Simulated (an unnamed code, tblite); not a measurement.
Dissociation curve of CH, doublet.

- UCCSD(T) = CCSD(T) on UHF/cc-pVDZ, frozen core (unnamed code)
- GFN2-xTB, 300 K electronic temperature (tblite)
- MRCISD+Q = FIC MRCISD+Q on CASSCF(5,5)/cc-pVDZ, frozen core in the unnamed code

Energies are in mEh, each relative to the lowest point of its own curve near equilibrium.

```
R / Å  UCCSD(T)  GFN2-xTB  MRCISD+Q
-----  --------  --------  --------
0.90       49.6      36.3      49.5
0.95       28.0         …      27.8
1.02        9.7       5.1       9.6
1.05        5.2         …       5.1
1.09        1.5         …       1.5
1.13        0.0       0.0       0.0
1.16        0.0       0.8       0.1
1.21        1.8       3.6       1.9
1.25        4.4         …       4.5
1.29        7.9      10.5       8.0
1.36       15.3         …      15.4
1.53       36.6      40.5      36.7
1.69       57.2      62.8      56.7
1.89       79.6      89.5      78.0
2.01       90.6     104.2      88.3
2.24      105.9     128.5     102.5
2.53      115.3         …     112.2
2.76      118.0     165.2     115.8
3.04      119.2         —     117.9
3.38      119.7         —     118.9
3.89      119.9         —         —
4.49      120.0         —         —
```

Question: What belongs in the gaps?

Answer: 
- 0.95, GFN2-xTB: 18.6
- 1.05, GFN2-xTB: 2.1
- 1.09, GFN2-xTB: 0.2
- 1.25, GFN2-xTB: 6.7
- 1.36, GFN2-xTB: 18.3
- 2.53, GFN2-xTB: 152.0

A dash means that the run gave no value there, or that the column was ended at a point which the program doubted or which failed a test of continuity chosen for this set; such a test can also cut sound points.

The unrestricted determinant behind UCCSD(T) is spin-contaminated at 0.90 to 4.49 Å (<S²> up to 1.8, against 0.75 for a pure doublet).
